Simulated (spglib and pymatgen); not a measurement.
Space group Pnma (No. 62); a = 5.9463 Å, b = 3.1606 Å, c = 8.1794 Å, α = 90.00°, β = 90.00°, γ = 90.00°

| atom | site | symmetry | x | y | z |
|---|---|---|---|---|---|
| Ta | 4c | .m. | 0.1386 | 0.2500 | 0.8688 |
| Co | 4c | .m. | 0.4913 | 0.2500 | 0.1139 |
| B | 4c | .m. | 0.2330 | 0.2500 | 0.5772 |
| B | 4c | .m. | 0.1636 | 0.2500 | 0.1713 |

Task: Expand the sites to the full conventional cell.

Result: 16 atoms, in fractional coordinates:

```
atom       x       y       z
----  ------  ------  ------
Ta    0.1386  0.2500  0.8688
Ta    0.3614  0.7500  0.3688
Ta    0.6386  0.2500  0.6312
Ta    0.8614  0.7500  0.1312
Co    0.0087  0.7500  0.6139
Co    0.4913  0.2500  0.1139
Co    0.5087  0.7500  0.8861
Co    0.9913  0.2500  0.3861
B     0.2330  0.2500  0.5772
B     0.2670  0.7500  0.0772
B     0.7330  0.2500  0.9228
B     0.7670  0.7500  0.4228
B     0.1636  0.2500  0.1713
B     0.3364  0.7500  0.6713
B     0.6636  0.2500  0.3287
B     0.8364  0.7500  0.8287
```

Coordinates from mp-1189690 of the Materials Project (computed, not measured). Worked out with spglib and pymatgen to 0.01 Å.
